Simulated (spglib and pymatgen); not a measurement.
Total pair distribution g(r) of the ideal crystal, all pairs weighted alike, broadened by a Gaussian of σ = 0.08 Å:

| r (Å) | g(r) |
|---|---|
| 2.0 | 0.00 |
| 2.1 | 0.01 |
| 2.2 | 0.26 |
| 2.3 | 1.86 |
| 2.4 | 2.84 |
| 2.5 | 0.91 |
| 2.6 | 0.06 |
| 2.7 | 0.00 |
| 2.8 | 0.00 |
| 2.9 | 0.00 |
| 3.0 | 0.03 |
| 3.1 | 0.39 |
| 3.2 | 1.43 |
| 3.3 | 2.17 |
| 3.4 | 1.67 |
| 3.5 | 0.46 |
| 3.6 | 0.50 |
| 3.7 | 1.46 |
| 3.8 | 1.32 |
| 3.9 | 2.18 |
| 4.0 | 3.01 |
| 4.1 | 2.12 |
| 4.2 | 1.49 |
| 4.3 | 0.97 |
| 4.4 | 0.51 |
| 4.5 | 0.24 |
| 4.6 | 0.19 |
| 4.7 | 0.08 |
| 4.8 | 0.31 |
| 4.9 | 1.04 |
| 5.0 | 1.72 |
| 5.1 | 1.33 |
| 5.2 | 0.92 |
| 5.3 | 1.26 |
| 5.4 | 1.19 |
| 5.5 | 0.63 |
| 5.6 | 0.37 |
| 5.7 | 0.96 |
| 5.8 | 1.01 |
| 5.9 | 0.94 |
| 6.0 | 0.91 |

Problem. Pick the candidate that matches the pair distribution.
A) Tm5In4, P6₃/mcm (No. 193), a = b = 9.1243 Å, c = 6.5507 Å, α = β = 90.00°, γ = 120.00°
B) InCl2, Pnna (No. 52), a = 7.7104 Å, b = 9.9209 Å, c = 9.9426 Å, α = β = γ = 90.00°
C) In5Cl9, R-3c, hexagonal axes (No. 167), a = b = 12.3851 Å, c = 17.8430 Å, α = β = 90.00°, γ = 120.00°
D) In7Pt3, Im-3m (No. 229), a = b = c = 9.5170 Å, α = β = γ = 90.00°

Solution. B, InCl2, Pnna (No. 52), a = 7.7104 Å, b = 9.9209 Å, c = 9.9426 Å, α = β = γ = 90.00°

Other candidates: Tm5In4, DFT-relaxed, Materials Project mp-1208206; In5Cl9, DFT-relaxed, Materials Project mp-28112; In7Pt3, DFT-relaxed, Materials Project mp-22075.

Structure: Materials Project mp-1212122, relaxed with DFT. (spglib and pymatgen; tolerance 0.01 Å.)
